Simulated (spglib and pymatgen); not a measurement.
Input:

```
EuZnGe
1.0
    4.29565     0.00000     0.00000
   -2.14782     3.72014     0.00000
    0.00000     0.00000     4.46342
Eu Zn Ge
1 1 1
Cartesian
  0.00000   0.00000   0.00000
  0.00000   2.48009   2.23171
  2.14782   1.24005   2.23171
```

Question: Find the space group, the conventional cell and the occupied Wyckoff positions.

Answer: Hexagonal, point group -6m2, Pearson symbol hP3; the primitive cell holds 3 atoms. Sites, in one of the equivalent choices of origin:

Space group P-6m2 (No. 187); a = b = 4.296 Å, c = 4.463 Å, α = β = 90.00°, γ = 120.00°

```json
[
 {"atom": "Eu", "site": "1a", "symmetry": "-6m2", "x": "0.0000", "y": "0.0000", "z": "0.0000"},
 {"atom": "Zn", "site": "1d", "symmetry": "-6m2", "x": "0.3333", "y": "0.6667", "z": "0.5000"},
 {"atom": "Ge", "site": "1f", "symmetry": "-6m2", "x": "0.6667", "y": "0.3333", "z": "0.5000"}
]
```

Structure: Materials Project mp-1009504, relaxed with DFT. Analysis: spglib and pymatgen, 0.01 Å.
